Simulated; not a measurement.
# Changing one interface of Al/AlN/Al, part 4 of 6

The clean Al/AlN/Al junction against two with a changed interface. Both electrodes are Al fcc(001); the barrier is AlN rock salt(001) (non-polar). In the first transport cell, after relaxation, the nearest pair of electrode and barrier is Al–N at 2.22 Å, along the normal, at the lower face and Al–N at 2.22 Å, along the normal, at the upper one. Added layers are forced onto the same net, whatever their own spacing. All share a net of side 2.878 Å, which strains the lower electrode by +0.8 % and the barrier by +0.0 %, against typed lattice constants near PBE's. The first steps treat the bulk electrodes alone.

PBE DFT, plane waves, PAW files (the session's first sound run).

So far, transmission at the Fermi level (a spin, zone mean): step 4 (T(E) of the junction, inserted clean, atomic planes in the barrier 4) 0.00408; step 5 (conductance, inserted clean, atomic planes in the barrier 4) 0.00631.

### 6. Relaxation, 17 atoms, inserted 1 monolayer of Hf at the left face

This step: PBE DFT, plane waves, PAW files.

System of this step: Al/1 monolayer of Hf/AlN/Al. The cell holds 17 atoms: 12 Al, 1 Hf and 4 N. Its edges and angles: a = 2.878 Å, b = 2.878 Å, c = 40.859 Å, α = 90.0°, β = 90.0°, γ = 90.0°. Vacuum lies along c.

The new interface needs a relaxation of its own, since bond lengths at the faces set the dipole and the overlap. A short slab in vacuum serves: only the barrier and the layers next to it are taken over, and later cells can add or drop layers in the barrier's middle. The dipole correction removes the field that unlike faces would set up across the vacuum.

File input.yaml:

```yaml
crystal:
  lattice:
    - [2.878, 0.0, 0.0]
    - [0.0, 2.878, 0.0]
    - [0.0, 0.0, 40.8594688781]
  atoms:
    - { symbol: Al, position: [0.5, 0.5, 0.1957930492] }
    - { symbol: Al, position: [0.0, 0.0, 0.2449729023] }
    - { symbol: Al, position: [0.5, 0.5, 0.2941527555] }
    - { symbol: Al, position: [0.0, 0.0, 0.3433326086] }
    - { symbol: Hf, position: [0.5, 0.5, 0.3976114534] }
    - { symbol: "N", position: [0.5, 0.5, 0.4590415226] }
    - { symbol: Al, position: [0.0, 0.0, 0.4590415226] }
    - { symbol: "N", position: [0.0, 0.0, 0.5088454661] }
    - { symbol: Al, position: [0.5, 0.5, 0.5088454661] }
    - { symbol: "N", position: [0.5, 0.5, 0.5586494096] }
    - { symbol: Al, position: [0.0, 0.0, 0.5586494096] }
    - { symbol: "N", position: [0.0, 0.0, 0.608453353] }
    - { symbol: Al, position: [0.5, 0.5, 0.608453353] }
    - { symbol: Al, position: [0.0, 0.0, 0.6566673914] }
    - { symbol: Al, position: [0.5, 0.5, 0.7058472445] }
    - { symbol: Al, position: [0.0, 0.0, 0.7550270977] }
    - { symbol: Al, position: [0.5, 0.5, 0.8042069508] }
kpoints:
  mp_grid: { grid: [8, 8, 1] }
scf:
  occupations: { method: fermi_dirac, width: 0.1 }
  max_iter: 150
hamiltonian:
  xc: pbe
efield:
  axis: 3
  dipole_correction: true
relax:
  f_tol: 0.04
  max_steps: 60
output:
  forces: true
```

Started as:

```console
$ dft run input.yaml --threads 4 --pin off --max-ram 10240MiB --backend cpu --events-out ev --progress --plain --runs-dir out
```

Numbers of over 12 decimals in the logs are rounded to 6 here.

Output:

```text
[...]
Crystal: 17 atoms, lattice volume = 338.434 Å³
Basis set: ecut = 420 eV, 6621 PW (Γ), exchange–correlation on 40×40×576 points (8 copies of the dense FFT grid, shifted against one another)
Bands: 58, of which v1, the nominal top of the filled ones, is band 41 counted from 1 (40 counted from 0)
Symmetry: 8 space group operations
[...]
k-points: 15 of 64
[...]
SCF iter   1: F=—  HF=-23714.923988 eV  |F-HF|=—  |Δ(HF+E_count)|=         —  Δρ=5.57e-3  dr2=1.32e1  ethr=1.77e-3  p=0.030 e·Å  D=1.61e-2 V/Å  ΔV_dip=-0.66 eV  dr2_dipole=1.61e1  V_vac-E_F(+/−)=3.73/4.38 eV  ⟨swp⟩=11.5  Hψ=5389  notcnv=0  defer=21
[...]
SCF iter   6: F=-23714.771559 eV  HF=-23714.771589 eV  |F-HF|=3.05e-5  |Δ(HF+E_count)|=   5.82e-6  Δρ=6.05e-5  dr2=3.82e-5  ethr=4.88e-8  p=-0.001 e·Å  D=-7.45e-4 V/Å  ΔV_dip=0.03 eV  dr2_dipole=2.30e-7  V_vac-E_F(+/−)=4.43/4.40 eV  ⟨swp⟩=3.9  Hψ=3677  notcnv=0
SCF 1 converged in 6 iterations: F = -23714.771559 eV  dr2 = 3.82e-5
[...]
relax step   1: F+E_penalty+E_count = -23714.77155896 eV  Δ(F+E_penalty+E_count) = +0.000e0 eV  max|allowed force component| = 1.047e0 eV/Å  Δτ_max = 0.0000 Å  (6 SCF iters, dr2 threshold 4.00e-5 eV, accepted)
[...]
SCF iter   1: F=—  HF=-23715.114564 eV  |F-HF|=—  |Δ(HF+E_count)|=         —  Δρ=8.94e-3  dr2=2.89e0  ethr=3.10e-3  p=-0.001 e·Å  D=-7.45e-4 V/Å  ΔV_dip=0.03 eV  dr2_dipole=2.85e-2  V_vac-E_F(+/−)=4.45/4.42 eV  ⟨swp⟩=4.5  Hψ=2852  notcnv=0  defer=32
[...]
SCF iter   6: F=-23714.956307 eV  HF=-23714.956311 eV  |F-HF|=4.09e-6  |Δ(HF+E_count)|=   4.29e-6  Δρ=5.97e-5  dr2=1.34e-5  ethr=8.35e-8  p=-0.004 e·Å  D=-2.11e-3 V/Å  ΔV_dip=0.09 eV  dr2_dipole=1.44e-8  V_vac-E_F(+/−)=4.42/4.33 eV  ⟨swp⟩=3.9  Hψ=3969  notcnv=0
SCF 2 converged in 6 iterations: F = -23714.956307 eV  dr2 = 1.34e-5
relax step   2: F+E_penalty+E_count = -23714.95630695 eV  Δ(F+E_penalty+E_count) = -1.847e-1 eV  max|allowed force component| = 7.756e-1 eV/Å  Δτ_max = 0.1977 Å  (6 SCF iters, dr2 threshold 6.85e-5 eV, accepted)
[...]
SCF iter   7: F=-23714.994956 eV  HF=-23714.994965 eV  |F-HF|=9.22e-6  |Δ(HF+E_count)|=   2.61e-6  Δρ=2.10e-5  dr2=7.51e-6  ethr=4.59e-8  p=-0.001 e·Å  D=-5.92e-4 V/Å  ΔV_dip=0.02 eV  dr2_dipole=3.00e-6  V_vac-E_F(+/−)=4.42/4.40 eV  ⟨swp⟩=4.6  Hψ=2817  notcnv=0
SCF 3 converged in 7 iterations: F = -23714.994956 eV  dr2 = 7.51e-6
relax step   3: F+E_penalty+E_count = -23714.99495607 eV  Δ(F+E_penalty+E_count) = -3.865e-2 eV  max|allowed force component| = 6.455e-1 eV/Å  Δτ_max = 0.1734 Å  (7 SCF iters, dr2 threshold 3.76e-5 eV, accepted)
[...]
relax step   4: F+E_penalty+E_count = -23714.99474705 eV  Δ(F+E_penalty+E_count) = +2.090e-4 eV  max|allowed force component| = 8.511e-1 eV/Å  Δτ_max = 0.1369 Å  (6 SCF iters, dr2 threshold 1.00e-4 eV, rejected (line search))
[...]
relax step   5: F+E_penalty+E_count = -23715.03693322 eV  Δ(F+E_penalty+E_count) = -4.198e-2 eV  max|allowed force component| = 8.614e-2 eV/Å  Δτ_max = 0.0665 Å  (8 SCF iters, accepted)
SCF iter   1: F=—  HF=-23715.042467 eV  |F-HF|=—  |Δ(HF+E_count)|=         —  Δρ=1.22e-3  dr2=1.32e-1  ethr=2.04e-3  p=-0.002 e·Å  D=-1.04e-3 V/Å  ΔV_dip=0.04 eV  dr2_dipole=2.22e-2  V_vac-E_F(+/−)=4.41/4.37 eV  ⟨swp⟩=3.7  Hψ=1720  notcnv=0  defer=44
[...]
SCF iter   7: F=-23715.039781 eV  HF=-23715.039781 eV  |F-HF|=5.90e-9  |Δ(HF+E_count)|=   1.36e-7  Δρ=4.35e-6  dr2=8.68e-8  ethr=1.22e-10  p=-0.003 e·Å  D=-1.44e-3 V/Å  ΔV_dip=0.06 eV  dr2_dipole=5.17e-9  V_vac-E_F(+/−)=4.42/4.36 eV  ⟨swp⟩=4.2  Hψ=3862  notcnv=0
SCF 6 converged in 7 iterations: F = -23715.039781 eV  dr2 = 8.68e-8
relax step   6: F+E_penalty+E_count = -23715.03978089 eV  Δ(F+E_penalty+E_count) = -2.848e-3 eV  max|allowed force component| = 2.970e-2 eV/Å  Δτ_max = 0.0606 Å  (7 SCF iters, accepted)
SCF converged after 7 iterations
Free energy (F): -23715.039781 eV
[...]
Internal energy: -23714.901219 eV  (E = F + TS)
E sigma→0 (E₀):  -23714.970500 eV
Entropy (-TS):   -0.138562 eV (-8.151 meV/atom)
Fermi energy:    5.477378 eV
Dipole field:    D = -0.001516 V/Å  (p = -0.002835 e·Å, saw-weighted, corrected)
Work function:   Φ+ = 4.4249 eV   Φ− = 4.3631 eV
[...]
--- Forces (eV/Å), atoms counted from 1 ---
  atom   1  Al     0.00000000     0.00000000    -0.00324926
  atom   2  Al    -0.00000000     0.00000000     0.00415016
  atom   3  Al     0.00000000     0.00000000    -0.00113548
  atom   4  Al     0.00000000     0.00000000     0.02841397
  atom   5  Hf    -0.00000000     0.00000000    -0.01881924
  atom   6  N     -0.00000000     0.00000000    -0.02969326
  atom   7  Al    -0.00000000     0.00000000     0.00455400
  atom   8  N     -0.00000000     0.00000000    -0.02629667
  atom   9  Al    -0.00000000     0.00000000     0.00693073
  atom  10  N     -0.00000000     0.00000000     0.00035262
  atom  11  Al     0.00000000     0.00000000     0.02920298
  atom  12  N      0.00000000     0.00000000    -0.01565426
  atom  13  Al     0.00000000     0.00000000     0.00794497
  atom  14  Al     0.00000000     0.00000000    -0.00408233
  atom  15  Al    -0.00000000     0.00000000     0.01703679
  atom  16  Al    -0.00000000     0.00000000     0.00562865
  atom  17  Al    -0.00000000     0.00000000    -0.00515059
  max |Σ_I F_I| component: 1.34e-4 eV/Å
--- Relaxed structure (6 steps of the walk, 5 accepted, 0 SCFs on fresh bases) ---
  F+E_penalty+E_count = -23715.03978089 eV   max|allowed force component| = 2.970e-2 eV/Å
  atoms:
    - { symbol: Al, position: [0.500000, 0.500000, 0.196093] }
    - { symbol: Al, position: [0, 0.0, 0.246765] }
    - { symbol: Al, position: [0.500000, 0.500000, 0.295923] }
    - { symbol: Al, position: [0, 0.0, 0.346575] }
    - { symbol: Hf, position: [0.500000, 0.500000, 0.399786] }
    - { symbol: N, position: [0.500000, 0.500000, 0.456325] }
    - { symbol: Al, position: [0, 0.0, 0.455226] }
    - { symbol: N, position: [0, 0.0, 0.506028] }
    - { symbol: Al, position: [0.500000, 0.500000, 0.505547] }
    - { symbol: N, position: [0.500000, 0.500000, 0.555961] }
    - { symbol: Al, position: [0, 0.0, 0.555274] }
    - { symbol: N, position: [0, 0.0, 0.605831] }
    - { symbol: Al, position: [0.500000, 0.500000, 0.605629] }
    - { symbol: Al, position: [0, 0.0, 0.659202] }
    - { symbol: Al, position: [0.500000, 0.500000, 0.709720] }
    - { symbol: Al, position: [0, 0.0, 0.758572] }
    - { symbol: Al, position: [0.500000, 0.500000, 0.809135] }
```

The job ended after 39 s (4 threads of Arm Neoverse V1, shared host; peak memory 0.85 GiB; 2.5 min of CPU time).

The steps of the relaxation:

| step | energy less that of the first step (eV) | largest force component (eV/Å) |
| --- | --- | --- |
| 1 | 0.0000 | 1.0466 |
| 2 | -0.1847 | 0.7756 |
| 3 | -0.2234 | 0.6455 |
| 4 | -0.2232 | 0.8511 |
| 5 | -0.2654 | 0.0861 |
| 6 | -0.2682 | 0.0297 |

Relaxation step 4 was tried and not accepted.

Forces are held to the 8 operations that the run works with; a distortion that breaks them can't arise in this run.

The atoms that moved most (Å):

| atom | dx | dy | dz | length |
| --- | --- | --- | --- | --- |
| Al17 | 0.000 | 0.000 | 0.201 | 0.201 |
| Al15 | 0.000 | 0.000 | 0.158 | 0.158 |
| Al7 | 0.000 | 0.000 | -0.156 | 0.156 |
| Al16 | 0.000 | 0.000 | 0.145 | 0.145 |
| Al11 | 0.000 | 0.000 | -0.138 | 0.138 |
| Al9 | 0.000 | 0.000 | -0.135 | 0.135 |
| Al4 | 0.000 | 0.000 | 0.132 | 0.132 |
| Al13 | 0.000 | 0.000 | -0.115 | 0.115 |

Numbers from this step:

```yaml
free_energy: -23715.0398 eV
fermi_energy: 5.477 eV
```

The largest force component on a free atom ends at 0.030 eV/Å. At one or more of this run's solves the program warned of density in the dipole ramp over its bound, where dipole, forces and levels can be off.

### 7. Transmission over a wide range of energy, inserted 1 monolayer of Hf at the left face, gap between the electrodes 12.77 Å

This step: PBE DFT, plane waves, PAW files; ballistic transmission by layer matching between semi-infinite leads.

System of this step: Al/1 monolayer of Hf/AlN/Al. The cell holds 25 atoms: 20 Al, 1 Hf and 4 N. Its edges and angles: a = 2.878 Å, b = 2.878 Å, c = 54.768 Å, α = 90.0°, β = 90.0°, γ = 90.0°. Regions: left electrode, 8 atoms (8 Al); barrier, 9 atoms (1 Hf, 4 N and 4 Al); right electrode, 8 atoms (8 Al). Vacuum lies along c.

A wide window again for the changed junction, to set beside the clean one.

File input.yaml:

```yaml
crystal:
  lattice:
    - [2.878, 0.0, 0.0]
    - [0.0, 2.878, 0.0]
    - [0.0, 0.0, 54.7684539556]
  atoms:
    - { symbol: Al, position: [0.5, 0.5, 0.1278108016] }
    - { symbol: Al, position: [0.0, 0.0, 0.1641165392] }
    - { symbol: Al, position: [0.5, 0.5, 0.2004222768] }
    - { symbol: Al, position: [0.0, 0.0, 0.2367280144] }
    - { symbol: Al, position: [0.5, 0.5, 0.273033752] }
    - { symbol: Al, position: [0.0, 0.0, 0.3093394896] }
    - { symbol: Al, position: [0.5, 0.5, 0.3456452272] }
    - { symbol: Al, position: [0.0, 0.0, 0.3834339032] }
    - { symbol: Hf, position: [0.5, 0.5, 0.4231313348] }
    - { symbol: "N", position: [0.5, 0.5, 0.4653116092] }
    - { symbol: Al, position: [0.0, 0.0, 0.4644916547] }
    - { symbol: "N", position: [0.0, 0.0, 0.5023918742] }
    - { symbol: Al, position: [0.5, 0.5, 0.5020332538] }
    - { symbol: "N", position: [0.5, 0.5, 0.5396439346] }
    - { symbol: Al, position: [0.0, 0.0, 0.5391313475] }
    - { symbol: "N", position: [0.0, 0.0, 0.5768490781] }
    - { symbol: Al, position: [0.5, 0.5, 0.5766983268] }
    - { symbol: Al, position: [0.0, 0.0, 0.6166660339] }
    - { symbol: Al, position: [0.5, 0.5, 0.6543547728] }
    - { symbol: Al, position: [0.0, 0.0, 0.6906605104] }
    - { symbol: Al, position: [0.5, 0.5, 0.726966248] }
    - { symbol: Al, position: [0.0, 0.0, 0.7632719856] }
    - { symbol: Al, position: [0.5, 0.5, 0.7995777232] }
    - { symbol: Al, position: [0.0, 0.0, 0.8358834608] }
    - { symbol: Al, position: [0.5, 0.5, 0.8721891984] }
kpoints:
  mp_grid: { grid: [10, 10, 1] }
scf:
  occupations: { method: fermi_dirac, width: 0.1 }
  max_iter: 150
hamiltonian:
  xc: pbe
output:
  transmission:
    kmesh: [12, 12]
    e_range: [-2, 3]
    de: 0.1
    leads: [[3, 4], [21, 22]]
  dos: { projected: true, e_range: [-6, 5], de: 0.05 }
  write_potential: true
  write_density: true
  volumetric_format: npy
  elf: true
```

Output:

```text
[...]
Crystal: 25 atoms, lattice volume = 453.641 Å³
Basis set: ecut = 420 eV, 8851 PW (Γ)
Bands: 78, of which v1, the nominal top of the filled ones, is band 53 counted from 1 (52 counted from 0)
Symmetry: 8 space group operations
[...]
k-points: 21 of 100
[...]
SCF iter   1: F=—  HF=-28015.203920 eV  |F-HF|=—  |Δ(HF+E_count)|=         —  Δρ=4.78e-3  dr2=1.99e1  ethr=1.77e-3  ⟨swp⟩=10.7  Hψ=9918  notcnv=0  defer=52
[...]
SCF iter   8: F=-28015.076827 eV  HF=-28015.076827 eV  |F-HF|=2.62e-8  |Δ(HF+E_count)|=   4.11e-7  Δρ=3.60e-6  dr2=8.26e-8  ethr=9.43e-11  ⟨swp⟩=19.4  Hψ=8937  notcnv=0
SCF 1 converged in 8 iterations: F = -28015.076827 eV  dr2 = 8.26e-8
[...]
transmission: 118 of 1176 steps passed
transmission: 236 of 1176 steps passed
[...]
transmission: 1176 of 1176 steps passed
[...]
SCF converged after 8 iterations
Free energy (F): -28015.076827 eV
[...]
Internal energy: -28014.799162 eV  (E = F + TS)
E sigma→0 (E₀):  -28014.937994 eV
Entropy (-TS):   -0.277665 eV (-11.107 meV/atom)
Fermi energy:    6.626587 eV
[...]
--- Band table (eV; the first three rows and the last of 21) ---
  k-point 0: bands = [... 49 lower, 8.5698, 8.8435, 9.2994, 9.5879, 10.2657, 10.3143, 10.4201, 10.5038, ... 21 higher]
  k-point 1: bands = [... 49 lower, 8.5258, 9.0409, 9.2724, 9.3032, 9.3264, 9.6431, 9.6617, 9.8700, ... 21 higher]
  k-point 2: bands = [... 49 lower, 6.8993, 6.9579, 7.2330, 7.5848, 7.6404, 7.8692, 8.0207, 8.4348, ... 21 higher]
  k-point 20: bands = [... 49 lower, 5.4185, 5.4988, 5.4988, 5.7367, 5.9336, 5.9881, 5.9881, 6.0325, ... 21 higher]
--- Transmission ---
  basis      : 69 plane waves across, 42 finite elements along
  points     : 28, standing for a mesh of 12 x 12
[...]
channels       : 1.562500e0 a spin
[...]
slowest decay  : 0.0141 /Å at (0.5000, 0.4167)
[...]
channels       : 1.673611e0 a spin
[...]
junction   : crystal 0 to crystal 1, 13.26 to 40.11 Å
    transmission   : 2.564330e-3 a spin
[...]
```

Elapsed: 84 s, on 4 threads; peak memory 1.6 GiB; 5.4 min of CPU time.

This step gave:

* free energy: -28015.0768 eV
* Fermi energy: 6.627 eV
* transmission at the Fermi level (a spin, zone mean): 0.002564
* channels of the lower lead: 1.562
* channels of the upper lead: 1.674
* potential step in the lower lead: 53.7 meV
* potential step in the upper lead: 37.7 meV

One spin. Transmission, zone mean against energy, zero at the Fermi level:

| energy (eV) | transmission, zone mean |
| --- | --- |
| -2.00 | 0.00548 |
| -1.80 | 0.00536 |
| -1.50 | 0.00371 |
| -1.30 | 0.00318 |
| -1.00 | 0.00363 |
| -0.80 | 0.00669 |
| -0.60 | 0.00568 |
| -0.30 | 0.00583 |
| -0.10 | 0.00357 |
| 0.00 | 0.00256 |
| 0.10 | 0.00239 |
| 0.40 | 0.00290 |
| 0.60 | 0.00305 |
| 0.90 | 0.00378 |
| 1.10 | 0.00324 |
| 1.30 | 0.00372 |
| 1.60 | 0.00944 |
| 1.80 | 0.0126 |
| 2.00 | 0.0277 |
| 2.30 | 0.0245 |
| 2.50 | 0.0404 |
| 2.80 | 0.0417 |
| 3.00 | 0.0466 |

One spin. Open channels, zone mean against energy, zero at the Fermi level:

| energy (eV) | lower lead | upper lead |
| --- | --- | --- |
| -2.00 | 1.51 | 1.51 |
| -1.80 | 1.49 | 1.51 |
| -1.50 | 1.44 | 1.44 |
| -1.30 | 1.53 | 1.53 |
| -1.00 | 1.59 | 1.59 |
| -0.80 | 1.59 | 1.59 |
| -0.60 | 1.56 | 1.56 |
| -0.30 | 1.65 | 1.65 |
| -0.10 | 1.62 | 1.62 |
| 0.00 | 1.56 | 1.67 |
| 0.10 | 1.55 | 1.55 |
| 0.40 | 1.72 | 1.72 |
| 0.60 | 1.74 | 1.72 |
| 0.90 | 1.94 | 1.94 |
| 1.10 | 1.92 | 1.87 |
| 1.30 | 1.84 | 1.84 |
| 1.60 | 1.92 | 1.92 |
| 1.80 | 1.90 | 1.90 |
| 2.00 | 1.95 | 1.95 |
| 2.30 | 2.09 | 2.09 |
| 2.50 | 2.15 | 2.15 |
| 2.80 | 2.20 | 2.09 |
| 3.00 | 2.20 | 2.20 |

Transmission over k1 and k2. At 0.0000 eV from the Fermi level; zeros and values more than six decades under the largest are shown at that floor.

log10 of the mean of each cell; the least values stand at a floor. Values, 12 rows by 12 columns:
```
-7.7 -1.8 -2.7 -2.9 -4.2 -2.6 -1.9 -2.6 -4.2 -2.9 -2.7 -1.8
-2.5 -2.7 -2.7 -3.2 -5.1 -2.3 -3.4 -2.3 -5.1 -3.2 -2.7 -2.7
-3.0 -2.9 -3.2 -3.8 -5.0 -2.6 -1.7 -2.6 -5.0 -3.8 -3.2 -2.9
-3.6 -4.2 -5.1 -5.0 -4.5 -3.3 -3.0 -3.3 -4.5 -5.0 -5.1 -4.2
-3.8 -2.6 -2.3 -2.6 -3.3 -5.0 -3.7 -5.0 -3.3 -2.6 -2.3 -2.6
-2.6 -1.9 -3.4 -1.7 -3.0 -3.7 -2.6 -3.7 -3.0 -1.7 -3.4 -1.9
-3.8 -2.6 -2.3 -2.6 -3.3 -5.0 -3.7 -5.0 -3.3 -2.6 -2.3 -2.6
-3.6 -4.2 -5.1 -5.0 -4.5 -3.3 -3.0 -3.3 -4.5 -5.0 -5.1 -4.2
-3.0 -2.9 -3.2 -3.8 -5.0 -2.6 -1.7 -2.6 -5.0 -3.8 -3.2 -2.9
-2.5 -2.7 -2.7 -3.2 -5.1 -2.3 -3.4 -2.3 -5.1 -3.2 -2.7 -2.7
-7.7 -1.8 -2.7 -2.9 -4.2 -2.6 -1.9 -2.6 -4.2 -2.9 -2.7 -1.8
-1.9 -7.7 -2.5 -3.0 -3.6 -3.8 -2.6 -3.8 -3.6 -3.0 -2.5 -7.7
```
Columns: k1 (b1) from -0.5 to 0.417; rows upwards: k2 (b2) from -0.5 to 0.417.

Open channels of the lower lead over k1 and k2. At 0.0000 eV from the Fermi level.

Ten even steps from '_' (0.00) to '@' (4.00):
```
__##::++++++++++++++::##
++::##++::::::::::++##::
++++++::::++++++::::++++
++++::::::::::::::::::++
++++::++::::::::::++::++
++++::++::::::::::++::++
++++::++::::::::::++::++
++++::::::::::::::::::++
++++++::::++++++::::++++
++::##++::::::::::++##::
__##::++++++++++++++::##
@@__++++++++++++++++++__
```
Columns: k1 (b1) from -0.5 to 0.417; rows upwards: k2 (b2) from -0.5 to 0.417.

Projected DOS an atom over height of the atomic layer and energy from the Fermi level. Layers: Al Al Al Al Al Al Al Al Hf AlN AlN AlN AlN Al Al Al Al Al Al Al Al; projections on atoms miss part of the total, and the computed bands can run out at the top of the range; a column is the mean of 2 neighbouring layers, the last of those left over.

Ten even steps from '0' (0.012 states/eV) to '9' (0.707 states/eV), each cell a mean:
```
43336233343
54446134445
55449035556
54449034455
65558035557
75556035556
65556036668
54445034546
65556035557
65545035557
55546034556
54447035547
64458034446
55556024556
65555125558
55555434445
44446854445
44457854444
44445944444
44445754443
33334543433
33334443333
```
Columns: height of the atomic layer (Å) from 7.99 to 47.8 (not evenly spaced); rows upwards: energy from the Fermi level (eV) from -6 to 5.

ELF in the ca plane at fractional y = 0.500, with atoms of Al and Hf and N within 0.2 Å of it. It is the smooth field of the valence electrons, not physical close to the nuclei.

Ten even steps from '0' (0.01) to '9' (0.83), each cell a mean:
```
67777776667875333221234321122111344211121125
56765676555642366411589862111124898631111235
46520156433312799832797996100048978972000356
35302035432213899953872698100169825993000377
46411045433212899943885897100069957983000367
56742466544422588622699974100136999851001246
67776776666763234211357631122112576411122225
77777766678886433332122210122100122101121124
```
Columns run along c (16.0 Å, from fractional 0.32 to 0.61 of the cell), rows up along a (2.9 Å). Atoms in or near the plane, at fractional coordinates: Al at (0.35, 0.50), Hf at (0.42, 0.50), N at (0.47, 0.50), Al at (0.50, 0.50), N at (0.54, 0.50), Al at (0.58, 0.50).

Electrostatic potential energy in the ca plane at fractional y = 0.500, with atoms of Al and Hf and N within 0.2 Å of it. With pseudopotentials it is smooth inside the atoms' cores, unlike the true potential.

Ten even steps from '0' (-35 eV) to '9' (8 eV), each cell a mean:
```
99998999999999887899999999988999999999888999
99866689999998633579988898766789988997656899
98656568999996200158841387566578512786565689
98568758999985101038700067578567100575786589
98667668999996100048720177577568300675675689
99755579999997411368974798655689756886555799
99987899999999866789999999877899999998778999
99999999999999988899999999999999999999999999
```
Columns run along c (16.0 Å, from fractional 0.32 to 0.61 of the cell; values clipped at the 3rd and 97th percentile), rows up along a (2.9 Å). Atoms in or near the plane, at fractional coordinates: Al at (0.35, 0.50), Hf at (0.42, 0.50), N at (0.47, 0.50), Al at (0.50, 0.50), N at (0.54, 0.50), Al at (0.58, 0.50).

Valence density in the ca plane at fractional y = 0.500, with atoms of Al and Hf and N within 0.2 Å of it. It is the smooth field of the valence electrons, not physical close to the nuclei.

Values in e/Å³, 5 rows by 16 columns, each cell a mean:
```
 0  0  0  0  0  0  0  0  0  1  0  0  0  0  0  0
 0  0  0  0  0  0  0  0  2  9  1  2  1  0  0  2
 0  0  0  0  0  0  0  0  5 20  1  3  1  0  0  3
 0  0  0  0  0  0  0  0  1  4  0  1  0  0  0  1
 0  0  0  0  0  0  0  0  0  0  0  0  0  0  0  0
```
Columns run along c (16.0 Å, from fractional 0.26 to 0.55 of the cell), rows up along a (2.9 Å). Atoms in or near the plane, at fractional coordinates: Al at (0.27, 0.50), Al at (0.35, 0.50), Hf at (0.42, 0.50), N at (0.47, 0.50), Al at (0.50, 0.50), N at (0.54, 0.50).

At the Fermi level the transmission is 0.0026, as a zone mean for one spin on this coarse mesh. In the worse lead the potential repeats within 54 meV, which the program flags as too much for a lead, so G carries that doubt.

(Continued in part 5 of 6.)

[Logs are printed without paths, hosts, clocks, repeated set-up lines and the standing remarks that a program may print on its own settings, such as how far it seeks lower states.]

[Hosts, paths, dates, database ids (printed as entryN), source tags and the programs' standing remarks are cut or masked in the printed files.]
